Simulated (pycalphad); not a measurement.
Mg-Zn-Cu at 800 K

CALPHAD calculation (pycalphad, COST 507 light-alloy database (1999)), 1 atm. The database dates from 1999; later assessments differ in places, in temperatures and in the compounds included. Amounts are mole fractions of atoms.

### Question
What is the equilibrium state of Mg-8.895Zn-2.684Cu (at.%)?

### Answer
liquid 0.793 (11.0 Zn, 3.4 Cu at.%); hcp 0.207 (0.91 Zn, 0.01 Cu at.%).

### Question
What is the equilibrium state of Mg-8.895Zn-11.38Cu (at.%)?

### Answer
liquid 1.000 (8.9 Zn, 11.4 Cu at.%).

### Question
What is the equilibrium state of Mg-3.926Zn-10.76Cu (at.%)?

### Answer
liquid 1.000 (3.9 Zn, 10.8 Cu at.%).

### Question
What is the equilibrium state of Mg-6.411Zn-8.895Cu (at.%)?

### Answer
liquid 1.000 (6.4 Zn, 8.9 Cu at.%).
